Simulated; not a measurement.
## Na on Pt(111): change of the work function

How does one ordered layer of Na (fcc site) change the work function of Pt(111), and what dipole does each adsorbate carry?

Method: plane-wave DFT, PBE, built-in PAW.

This is a report of a sequence of runs, with most program output left out.

## Step 1: Starting point

The cell holds 4 atoms: 4 Pt. Cell: a = 2.772 Å, b = 2.772 Å, c = 24.790 Å, α = 90.0°, β = 90.0°, γ = 60.0°. Vacuum lies along c.

## Step 2: The clean slab

The bare slab comes first, as the zero from which every change is counted. The two lowest layers are held at bulk places and the upper ones relax. The dipole correction removes the false field that a one-sided slab makes across the periodic vacuum, so each face gets a flat vacuum level of its own.

input.yaml reads:

```yaml
crystal:
  lattice:
    - [2.7718585823, 0.0, 0.0]
    - [1.3859292911, 2.4004999479, 0.0]
    - [0.0, 0.0, 24.7896391657]
  atoms:
    - { symbol: Pt, position: [0.0, 0.0, 0.3630549013] }
    - { symbol: Pt, position: [0.3333333333, 0.3333333333, 0.4543516338] }
    - { symbol: Pt, position: [0.6666666667, 0.6666666667, 0.5456483662] }
    - { symbol: Pt, position: [0.0, 0.0, 0.6369450987] }
kpoints:
  mp_grid: { grid: [12, 12, 1] }
hamiltonian:
  xc: pbe
scf:
  occupations: { method: fermi_dirac, width: 0.1 }
  convergence: { dr2_threshold: 1.0e-08 }
efield:
  axis: 3
  dipole_correction: true
  ramp_position: 0.97
  ramp_width: 0.06
relax:
  f_tol: 0.02
  max_steps: 60
  constraints: [{ sites: [0, 1] }]
output:
  write_potential: true
  write_density: true
  volumetric_format: npy
```

Command:

```console
dft run input.yaml --threads 4 --pin off --max-ram 6144MiB --backend cpu --events-out ev --progress --plain --runs-dir out
```

Wall time 18 s (4 threads of Arm Neoverse V1, shared host); peak memory 0.48 GiB.

The steps of the relaxation:

| step | energy less that of the first step (eV) | largest force component (eV/Å) |
| --- | --- | --- |
| 1 | 0.0000 | 0.4882 |
| 2 | -0.0114 | 0.3306 |
| 3 | -0.0224 | 0.0711 |
| 4 | -0.0228 | 0.0003 |

Forces are held to the 6 operations that the run works with; a distortion that breaks them can't arise in this run.

The atoms that moved most (Å):

| atom | dx | dy | dz | length |
| --- | --- | --- | --- | --- |
| Pt4 | 0.000 | 0.000 | 0.116 | 0.116 |
| Pt3 | 0.000 | 0.000 | 0.044 | 0.044 |

The relaxed structure:

```cif
data_structure
_symmetry_space_group_name_H-M 'P 1'
_symmetry_Int_Tables_number 1
_cell_length_a 2.7719
_cell_length_b 2.7719
_cell_length_c 24.7896
_cell_angle_alpha 90.000
_cell_angle_beta 90.000
_cell_angle_gamma 60.000
_cell_volume 164.95
loop_
_atom_site_label
_atom_site_type_symbol
_atom_site_fract_x
_atom_site_fract_y
_atom_site_fract_z
_atom_site_occupancy
Pt1 Pt 0.00000 0.00000 0.36305 1
Pt2 Pt 0.33333 0.33333 0.45435 1
Pt3 Pt 0.66667 0.66667 0.54741 1
Pt4 Pt 0.00000 0.00000 0.64162 1
```

Numbers from this step:

```yaml
energy_at_zero_smearing: -50090.8990 eV
work_function_upper_face: 5.703 eV
work_function_lower_face: 5.672 eV
dipole_along_the_normal: -0.001156 e·Å
step_between_the_vacuum_levels: 0.03145 eV
```

Running mean over 2.263 Å of the planar mean; the ramp of the sawtooth is left out. Table of electron's electrostatic potential energy less the Fermi level by z:

| z (Å) | electron's electrostatic potential energy less the Fermi level (eV) |
| --- | --- |
| 3.5 | 5.67 |
| 4.0 | 5.67 |
| 4.5 | 5.67 |
| 5.0 | 5.67 |
| 5.5 | 5.66 |
| 6.0 | 5.61 |
| 6.5 | 5.42 |
| 7.0 | 4.60 |
| 7.5 | 1.20 |
| 8.0 | -4.97 |
| 8.5 | -9.97 |
| 9.0 | -11.6 |
| 9.5 | -11.9 |
| 10.0 | -12.1 |
| 10.5 | -12.1 |
| 11.0 | -12.2 |
| 11.5 | -12.1 |
| 12.0 | -11.8 |
| 12.5 | -11.7 |
| 13.0 | -11.9 |
| 13.5 | -12.1 |
| 14.0 | -11.8 |
| 14.5 | -11.2 |
| 15.0 | -11.2 |
| 15.5 | -11.5 |
| 16.0 | -11.3 |
| 16.5 | -9.22 |
| 17.0 | -3.69 |
| 17.5 | 2.21 |
| 18.0 | 4.90 |
| 18.5 | 5.51 |
| 19.0 | 5.66 |
| 19.5 | 5.69 |
| 20.0 | 5.70 |
| 20.5 | 5.70 |
| 21.0 | 5.70 |
| 21.5 | 5.70 |

The relaxation took 4 steps and lowered the energy by 0.023 eV; the largest force on the free atoms ends at 3.5e-4 eV/Å.

The work function of the upper face is 5.70 eV.

## Step 3: The covered slab

System of this step: Na/Pt(111). The cell holds 17 atoms: 16 Pt and 1 Na. Its edges and angles: a = 5.544 Å, b = 5.544 Å, c = 27.643 Å, α = 90.0°, β = 90.0°, γ = 60.0°. Vacuum lies along c.

The clean slab as it ended is repeated in the plane and the adsorbate is set on one face; the cell's size fixes the coverage, and the k-mesh shrinks with it to keep the sampling density about even. Adsorbate and upper layers relax, since the dipole depends on the height.

input.yaml reads:

```yaml
crystal:
  lattice:
    - [5.5437171645, 1.0e-10, 0.0]
    - [2.7718585822, 4.8009998959, 0.0]
    - [0.0, 0.0, 27.6430424182]
  atoms:
    - { symbol: Pt, position: [0.0, 0.0, 0.3255792132] }
    - { symbol: Pt, position: [0.1666666667, 0.1666666667, 0.4074520049] }
    - { symbol: Pt, position: [0.3333333333, 0.3333333333, 0.4909001095] }
    - { symbol: Pt, position: [0.0, 0.0, 0.5753886715] }
    - { symbol: Pt, position: [0.0, 0.5, 0.3255792132] }
    - { symbol: Pt, position: [0.1666666667, 0.6666666667, 0.4074520049] }
    - { symbol: Pt, position: [0.3333333333, 0.8333333333, 0.4909001095] }
    - { symbol: Pt, position: [0.0, 0.5, 0.5753886715] }
    - { symbol: Pt, position: [0.5, 0.0, 0.3255792132] }
    - { symbol: Pt, position: [0.6666666667, 0.1666666667, 0.4074520049] }
    - { symbol: Pt, position: [0.8333333333, 0.3333333333, 0.4909001095] }
    - { symbol: Pt, position: [0.5, 0.0, 0.5753886715] }
    - { symbol: Pt, position: [0.5, 0.5, 0.3255792132] }
    - { symbol: Pt, position: [0.6666666667, 0.6666666667, 0.4074520049] }
    - { symbol: Pt, position: [0.8333333333, 0.8333333333, 0.4909001095] }
    - { symbol: Pt, position: [0.5, 0.5, 0.5753886715] }
    - { symbol: Na, position: [0.1666666667, 0.1666666667, 0.6744207868] }
kpoints:
  mp_grid: { grid: [6, 6, 1] }
hamiltonian:
  xc: pbe
scf:
  occupations: { method: fermi_dirac, width: 0.1 }
  convergence: { dr2_threshold: 1.0e-08 }
efield:
  axis: 3
  dipole_correction: true
  ramp_position: 0.97
  ramp_width: 0.06
relax:
  f_tol: 0.02
  max_steps: 60
  constraints: [{ sites: [0, 1, 4, 5, 8, 9, 12, 13] }]
output:
  bader: true
  dos: { projected: true, e_range: [-8, 4] }
  write_potential: true
  write_density: true
  volumetric_format: npy
  elf: true
```

Wall time 3.3 min (4 threads); peak memory 3.1 GiB; 13 min of CPU time.

Relaxation path:

| step | energy less that of the first step (eV) | largest force component (eV/Å) |
| --- | --- | --- |
| 1 | 0.0000 | 0.8739 |
| 2 | -0.1283 | 0.6630 |
| 3 | -0.2094 | 0.0920 |
| 4 | -0.2127 | 0.0299 |
| 5 | -0.2132 | 0.0015 |

Forces are held to the 6 operations that the run works with; a distortion that breaks them can't arise in this run.

The atoms that moved most (Å):

| atom | dx | dy | dz | length |
| --- | --- | --- | --- | --- |
| Na17 | 0.000 | 0.000 | -0.370 | 0.370 |
| Pt16 | 0.000 | 0.000 | 0.076 | 0.076 |
| Pt4 | -0.014 | -0.008 | 0.013 | 0.021 |
| Pt8 | 0.000 | 0.016 | 0.013 | 0.021 |
| Pt12 | 0.014 | -0.008 | 0.013 | 0.021 |
| Pt3 | 0.003 | 0.002 | 0.016 | 0.016 |
| Pt7 | 0.000 | -0.003 | 0.016 | 0.016 |
| Pt11 | -0.003 | 0.002 | 0.016 | 0.016 |

The relaxed structure:

```cif
data_structure
_symmetry_space_group_name_H-M 'P 1'
_symmetry_Int_Tables_number 1
_cell_length_a 5.5437
_cell_length_b 5.5437
_cell_length_c 27.6430
_cell_angle_alpha 90.000
_cell_angle_beta 90.000
_cell_angle_gamma 60.000
_cell_volume 735.73
loop_
_atom_site_label
_atom_site_type_symbol
_atom_site_fract_x
_atom_site_fract_y
_atom_site_fract_z
_atom_site_occupancy
Pt1 Pt 0.00000 0.00000 0.32558 1
Pt2 Pt 0.16667 0.16667 0.40745 1
Pt3 Pt 0.33368 0.33368 0.49146 1
Pt4 Pt 0.99828 0.99828 0.57585 1
Pt5 Pt 0.00000 0.50000 0.32558 1
Pt6 Pt 0.16667 0.66667 0.40745 1
Pt7 Pt 0.33368 0.83264 0.49146 1
Pt8 Pt 0.99828 0.50343 0.57585 1
Pt9 Pt 0.50000 0.00000 0.32558 1
Pt10 Pt 0.66667 0.16667 0.40745 1
Pt11 Pt 0.83264 0.33368 0.49146 1
Pt12 Pt 0.50343 0.99828 0.57585 1
Pt13 Pt 0.50000 0.50000 0.32558 1
Pt14 Pt 0.66667 0.66667 0.40745 1
Pt15 Pt 0.83333 0.83333 0.49047 1
Pt16 Pt 0.50000 0.50000 0.57814 1
Na17 Na 0.16667 0.16667 0.66102 1
```

This step gave:

- energy at zero smearing: -201851.2956 eV
- work function, upper face: 1.666 eV
- work function, lower face: 5.656 eV
- dipole along the normal: 0.5868 e·Å
- step between the vacuum levels: -3.989 eV

Running mean over 2.263 Å of the planar mean; the ramp of the sawtooth is left out. The electron's electrostatic potential energy less the Fermi level by z:

| z (Å) | electron's electrostatic potential energy less the Fermi level (eV) |
| --- | --- |
| 3.5 | 5.66 |
| 4.0 | 5.66 |
| 4.5 | 5.65 |
| 5.0 | 5.65 |
| 5.5 | 5.64 |
| 6.0 | 5.60 |
| 6.5 | 5.41 |
| 7.0 | 4.57 |
| 7.5 | 1.21 |
| 8.0 | -4.97 |
| 8.5 | -10.00 |
| 9.0 | -11.6 |
| 9.5 | -11.9 |
| 10.0 | -12.1 |
| 10.5 | -12.1 |
| 11.0 | -12.2 |
| 11.5 | -12.1 |
| 12.0 | -11.7 |
| 12.5 | -11.5 |
| 13.0 | -11.8 |
| 13.5 | -12.0 |
| 14.0 | -11.7 |
| 14.5 | -11.0 |
| 15.0 | -10.9 |
| 15.5 | -11.5 |
| 16.0 | -11.5 |
| 16.5 | -9.81 |
| 17.0 | -5.35 |
| 17.5 | -0.715 |
| 18.0 | 1.16 |
| 18.5 | 1.01 |
| 19.0 | 0.771 |
| 19.5 | 1.12 |
| 20.0 | 1.48 |
| 20.5 | 1.58 |
| 21.0 | 1.63 |
| 21.5 | 1.65 |
| 22.0 | 1.66 |
| 22.5 | 1.66 |
| 23.0 | 1.66 |
| 23.5 | 1.66 |
| 24.0 | 1.67 |

The density of states has structure finer than the step of the table below, so its rows give means over 0.25 eV, whole bins alone (the curve runs from -8 to 1.98 eV). Peaks (eV: height): -4.420: 42.7, -3.220: 49.3, -3.130: 45.7, -3.070: 50.8, -3.010: 52.9, -2.950: 66.6, -0.540: 44.2.

Table of density of states by energy, zero at the Fermi level; means over each step:

| energy (eV) | density of states (states/eV a cell) |
| --- | --- |
| -7.75 | 2.19 |
| -7.50 | 2.20 |
| -7.25 | 2.56 |
| -7.00 | 5.07 |
| -6.75 | 9.73 |
| -6.50 | 11.0 |
| -6.25 | 14.4 |
| -6.00 | 17.1 |
| -5.75 | 26.0 |
| -5.50 | 21.5 |
| -5.25 | 16.4 |
| -5.00 | 14.2 |
| -4.75 | 18.9 |
| -4.50 | 17.4 |
| -4.25 | 22.2 |
| -4.00 | 22.0 |
| -3.75 | 26.9 |
| -3.50 | 27.7 |
| -3.25 | 35.6 |
| -3.00 | 41.9 |
| -2.75 | 24.2 |
| -2.50 | 16.1 |
| -2.25 | 23.8 |
| -2.00 | 26.5 |
| -1.75 | 18.7 |
| -1.50 | 23.3 |
| -1.25 | 29.9 |
| -1.00 | 27.6 |
| -0.75 | 19.8 |
| -0.50 | 25.8 |
| -0.25 | 29.4 |
| 0.00 | 30.1 |
| 0.25 | 15.5 |
| 0.50 | 8.86 |
| 0.75 | 9.04 |
| 1.00 | 3.85 |
| 1.25 | 3.63 |
| 1.50 | 7.25 |
| 1.75 | 8.71 |

Projected DOS per atom over height of the atomic layer and energy from the Fermi level. Layers: Pt4 Pt4 Pt4 Pt4 Na from below.

Values in states/eV, 22 rows by 5 columns, each cell a mean:
```
0.37 0.31 0.34 0.36 0.46
0.16 0.14 0.14 0.18 0.74
0.38 0.32 0.33 0.42 0.84
0.76 0.68 0.67 0.69 0.17
1.73 2.08 1.99 1.34 0.28
1.75 1.39 1.28 1.84 0.10
1.82 1.33 1.36 1.93 0.08
1.82 1.18 1.34 1.83 0.15
1.68 0.99 1.33 1.65 0.20
1.44 1.07 1.12 1.73 0.18
2.08 1.26 1.36 1.92 0.07
2.42 2.01 1.89 2.57 0.06
1.55 1.67 1.62 1.60 0.02
1.01 1.48 1.64 1.25 0.01
1.09 1.13 1.29 1.12 0.00
0.87 1.02 1.06 0.89 0.00
1.11 1.71 1.59 1.22 0.01
0.90 1.62 1.37 0.66 0.01
0.53 1.20 1.05 0.40 0.02
0.32 0.58 0.48 0.28 0.02
0.11 0.21 0.20 0.10 0.01
0.10 0.19 0.18 0.09 0.01
```
Columns: height of the atomic layer (Å) from 9 to 18.3; rows upwards: energy from the Fermi level (eV) from -7.96 to 1.95.

Electrostatic potential energy in the ca plane at fractional y = 0.167, with atoms of Pt and Na within 0.2 Å of it. With pseudopotentials it is smooth inside the atoms' cores, unlike the true potential.

Ten even steps from '0' (-54 eV) to '9' (9 eV), each cell a mean:
```
46899988998745799854689999999999999999999999
46899888998745799855689999999999999999999999
78898645899877899877899999999999999999999999
89985100489988999999999999999999999999999999
99983000279999999999999999999999999999999999
99984000389999999999999999999999999999999999
88997312689888999988899999999999999999999999
56899878899756899865799999999999999999999999
46899989998644789854689999999999999999999999
57899877899756799866799998899999999999999999
88997312689888999988999976689999999999999999
99984000389999999999999840168999999999999999
99983000279999999999999830068999999999999999
89985100489999999999999862478999999999999999
67898645899877899877899988889999999999999999
```
Columns run along c (16.0 Å, from fractional 0.33 to 0.91 of the cell; values clipped at the 3rd and 97th percentile), rows up along a (5.5 Å). Atoms in or near the plane, at fractional coordinates: Pt at (0.41, 0.17), Pt at (0.41, 0.67), Na at (0.66, 0.17).

Valence density in the ca plane at fractional y = 0.167, with atoms of Pt and Na within 0.2 Å of it. It is the smooth field of the valence electrons, not physical close to the nuclei.

Values in e/Å³, 8 rows by 16 columns, each cell a mean:
```
 1  0  0  0  2  1  1  1  0  0  0  0  0  0  0  0
 1  1  3  0  1  0  0  1  0  0  0  0  0  0  0  0
 0  2  9  1  0  0  0  0  0  0  0  0  0  0  0  0
 1  1  4  1  1  0  0  0  0  0  0  0  0  0  0  0
 1  0  0  0  2  1  1  1  0  0  0  0  0  0  0  0
 1  1  3  0  1  0  0  0  0  1  0  0  0  0  0  0
 0  2  9  1  0  0  0  0  1 11  0  0  0  0  0  0
 1  1  4  1  1  0  0  0  0  2  0  0  0  0  0  0
```
Columns run along c (16.0 Å, from fractional 0.33 to 0.91 of the cell), rows up along a (5.5 Å). Atoms in or near the plane, at fractional coordinates: Pt at (0.41, 0.17), Pt at (0.41, 0.67), Na at (0.66, 0.17).

ELF in the ca plane at fractional y = 0.167, with atoms of Pt and Na within 0.2 Å of it. It is the smooth field of the valence electrons, not physical close to the nuclei.

Ten even steps from '0' (0.00) to '9' (0.67), each cell a mean:
```
65433343333566433456544300000000000000000000
65433343333566433456544321000000000000000000
44334566433444433344443321100000000000000000
33335899633333322334433221100000000000000000
33336999733333221234433211000000000000000000
33336999733333222234433211100000000000000000
43334787533344322344433321100000000000000000
55433444333455433455544331100000000000000000
65433343333566433456544310000000000000000000
54333444333455433445444101100000000000000000
43334787533344322334442147740000000000000000
33336999733333222234441286772000100000000000
33336999733333221234431284682000100000000000
33335899633333322334442168861000100000000000
44334565433444433344443114410000000000000000
```
Columns run along c (16.0 Å, from fractional 0.33 to 0.91 of the cell), rows up along a (5.5 Å). Atoms in or near the plane, at fractional coordinates: Pt at (0.41, 0.17), Pt at (0.41, 0.67), Na at (0.66, 0.17).

The relaxation took 5 steps and lowered the energy by 0.21 eV; the largest force on the free atoms ends at 0.0015 eV/Å.

By hand: a sheet of dipoles makes a step −p/(ε₀A) in the electron's potential. With e/ε₀ = 180.95 V·Å, p = 0.5868 e·Å and A = 26.62 Å², that is −180.95 × (0.5868) / 26.62 = -3.989 eV, and the two vacuum levels of the run differ by -3.989 eV.

The covered face has 1.67 eV, -4.04 eV against the clean one; the bare back face has moved by -0.02 eV, a measure of how thin the slab is.

## Step 4: Work function against coverage

This step: plane-wave DFT, PBE, built-in PAW; work function against coverage.

The runs are now put side by side.

Numbers from this step:

```
work function of the clean face     : 5.703 eV
largest change of the work function : -4.037 eV
```

Table of work function of the covered face by coverage:

| coverage (adsorbates/nm²) | work function of the covered face (eV) |
| --- | --- |
| 0.00 | 5.70 |
| 3.76 | 1.67 |

The dipole per adsorbate comes from the change of the cell's dipole. Coverage, by row:

| coverage (1/nm²) | coverage (ML) | work function (eV) | change (eV) | dipole per adsorbate, positive end outwards (debye) | mean height of the added atoms over the highest substrate atom (Å) |
| --- | --- | --- | --- | --- | --- |
| 3.757 | 0.25 | 1.666 | -4.037 | 2.841 | 2.291 |

## Step 5: The slab at 0.25 ML, atoms frozen

This step: plane-wave DFT, PBE, built-in PAW.

To see where the charge goes, the covered slab, the bare substrate and the adsorbate layer are each run at the same frozen positions and on the same grid.

input.yaml reads:

```yaml
crystal:
  lattice:
    - [5.5437171645, 1.0e-10, 0.0]
    - [2.7718585822, 4.8009998959, 0.0]
    - [0.0, 0.0, 27.6430424182]
  atoms:
    - { symbol: Pt, position: [0.0, 0.0, 0.3255792132] }
    - { symbol: Pt, position: [0.1666666667, 0.1666666667, 0.4074520049] }
    - { symbol: Pt, position: [0.3336775858, 0.3336775858, 0.4914644068] }
    - { symbol: Pt, position: [-0.0017162485, -0.0017162485, 0.5758465214] }
    - { symbol: Pt, position: [0.0, 0.5, 0.3255792132] }
    - { symbol: Pt, position: [0.1666666667, 0.6666666667, 0.4074520049] }
    - { symbol: Pt, position: [0.3336775858, 0.8326448285, 0.4914644068] }
    - { symbol: Pt, position: [-0.0017162485, 0.503432497, 0.5758465214] }
    - { symbol: Pt, position: [0.5, 0.0, 0.3255792132] }
    - { symbol: Pt, position: [0.6666666667, 0.1666666667, 0.4074520049] }
    - { symbol: Pt, position: [0.8326448285, 0.3336775858, 0.4914644068] }
    - { symbol: Pt, position: [0.503432497, -0.0017162485, 0.5758465214] }
    - { symbol: Pt, position: [0.5, 0.5, 0.3255792132] }
    - { symbol: Pt, position: [0.6666666667, 0.6666666667, 0.4074520049] }
    - { symbol: Pt, position: [0.8333333333, 0.8333333333, 0.4904746956] }
    - { symbol: Pt, position: [0.5, 0.5, 0.5781444026] }
    - { symbol: Na, position: [0.1666666667, 0.1666666667, 0.6610197342] }
kpoints:
  mp_grid: { grid: [6, 6, 1] }
hamiltonian:
  xc: pbe
scf:
  occupations: { method: fermi_dirac, width: 0.1 }
  convergence: { dr2_threshold: 1.0e-08 }
efield:
  axis: 3
  dipole_correction: true
  ramp_position: 0.97
  ramp_width: 0.06
output:
  write_potential: true
  write_density: true
  volumetric_format: npy
```

Wall time 48 s (4 threads); peak memory 2.8 GiB.

Numbers from this step:

```
work function, upper face      : 1.668 eV
dipole along the normal        : 0.5866 e·Å
step between the vacuum levels : -3.988 eV
```

The work function of the upper face is 1.67 eV.

## Step 6: The substrate of the 0.25 ML cell alone

System of this step: Na/Pt(111), substrate alone, atoms held. The cell holds 16 atoms: 16 Pt. Cell: a = 5.544 Å, b = 5.544 Å, c = 27.643 Å, α = 90.0°, β = 90.0°, γ = 60.0°. Vacuum lies along c.

The second part, atoms unmoved.

Changes to input.yaml since step 5:

```diff
@@ -22,3 +22,2 @@
     - { symbol: Pt, position: [0.5, 0.5, 0.5781444026] }
-    - { symbol: Na, position: [0.1666666667, 0.1666666667, 0.6610197342] }
 kpoints:
```

Wall time 44 s (4 threads); peak memory 2.7 GiB; 2.9 min of CPU time.

Numbers from this step:

```
energy at zero smearing        : -200363.5755 eV
work function, upper face      : 5.715 eV
work function, lower face      : 5.674 eV
dipole along the normal        : -0.006070 e·Å
step between the vacuum levels : 0.04128 eV
```

The work function of the upper face is 5.71 eV.

## Step 7: The adsorbate layer of the 0.25 ML cell alone

System of this step: Na/Pt(111), adsorbate layer alone, atoms held. The cell holds 1 atom: 1 Na. Its edges and angles: a = 5.544 Å, b = 5.544 Å, c = 27.643 Å, α = 90.0°, β = 90.0°, γ = 60.0°. Vacuum lies along c.

The third part; a free layer of atoms may carry a moment, so spin is on.

input.yaml, the sections that differ from step 6:

```yaml
crystal:
  lattice:
    - [5.5437171645, 1.0e-10, 0.0]
    - [2.7718585822, 4.8009998959, 0.0]
    - [0.0, 0.0, 27.6430424182]
  atoms:
    - { symbol: Na, position: [0.1666666667, 0.1666666667, 0.6610197342], spin: 1.0 }
magnetization:
  spin_polarized: true
# kpoints, hamiltonian, scf, efield, output: as in step 6
```

Elapsed: 5.4 s, on 4 threads; peak memory 0.79 GiB.

Numbers from this step:

| Item | Value |
| --- | --- |
| energy at zero smearing | -1485.5964 eV |
| work function, upper face | 2.876 eV |
| dipole along the normal | 5.82e-7 e·Å |

At this spacing and smearing the free layer keeps no moment.

[end of part 1 of 2]

[Logs are printed without paths, hosts, clocks, repeated set-up lines and the standing remarks that a program may print on its own settings, such as how far it seeks lower states.]

[Hosts, paths, dates, database ids (printed as entryN), source tags and the programs' standing remarks are cut or masked in the printed files.]

[Maps of the electrostatic potential energy from the program leave out the sawtooth potential of an applied field or a dipole correction, so their vacuum need not be flat; planar profiles and work functions include it.]

[The density of states shown here was stored with 400 of the rows of the run's finer table, so its peaks can read low, often by over a quarter, or be missed, and its means over a window can be off by a tenth or more.]
